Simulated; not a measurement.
In doubt: masses and optical values from hybrid runs of this build are listed as unsure (in some of the runs), which bears on the screening that GW takes from such a start.

Consider P (layers cut from the bulk crystal).

The cell holds 4 atoms: 4 P. Cell: a = 4.440 Å, b = 3.297 Å, c = 27.400 Å, α = 90.0°, β = 90.0°, γ = 90.0°. It derives from P. Vacuum lies along c.

```
P
1.0
     4.43966    0.00000    0.00000
     0.00000    3.29735    0.00000
     0.00000    0.00000   27.40000
P
4
Cartesian
  1.8536 1.3136 12.6390
  0.3662 2.9623 12.6390
  4.0735 2.9623 14.7610
  2.5860 1.3136 14.7610
```

The structure was relaxed with PBE-D3(BJ). The runs that relaxed it are not among those shown. PAW set soft_1, made with PBE.

Gaps computed with an electronic-structure code without a self-energy: HSE06 1.41 eV, r2SCAN 0.90 eV and PBE0 2.10 eV.

**Question.** Estimate the G0W0@HSE06 gap with 6×8×1 mesh, 302 empty bands, screening to 48 eV, default PAW files.

About 1.96 eV: on its mesh the run moves the gap from 1.40 eV by +0.57 eV. Among the scalar-relativistic levels given, PBE0 is nearest (+0.14 eV). Bands and cutoff are finite, so the gap is not at the basis limit. The miss can reach some tenths of an eV and take either sign; the mesh is an error of its own. The mesh in the plane is coarse for a sheet; gap and any exciton binding can still move on denser ones.

Measured cost of this study's runs, whether or not they are used above (P, 4 atoms), all on 1 × NVIDIA H100 80GB HBM3 (shared by up to 6 runs) with 3 threads of AMD EPYC 7R13 (Zen 3), shared host:

| run | level | k-mesh | cutoff | empty bands | screening cutoff | frequencies | wall time |
| --- | --- | --- | --- | --- | --- | --- | --- |
| SCF and bands | HSE06 | 4×6×1 | 420 eV | – | – | – | 39 s |
| SCF and bands | r2SCAN | 6×8×1 | 500 eV | – | – | – | 18 s |
| G0W0 | HSE06 | 6×8×1 | 420 eV | 302 | 48 eV | contour deformation | 3.4 min |
| SCF and bands | PBE0 | 4×6×1 | 420 eV | – | – | – | 36 s |

[Paths, hosts, dates, memory and timing lines, banners, echoed tables and standing remarks are left out of the program output.]

[Logs are printed without paths, hosts, clocks, repeated set-up lines and the standing remarks that a program may print on its own settings, such as how far it seeks lower states.]

[Runs of the session that timed out or met a known fault of the program may be left out.]

[Cells called generated may have been cut or substituted from an entry of the Crystallography Open Database or the Materials Project.]

[Hosts, paths, dates, database ids (printed as entryN), source tags and the programs' standing remarks are cut or masked in the printed files.]
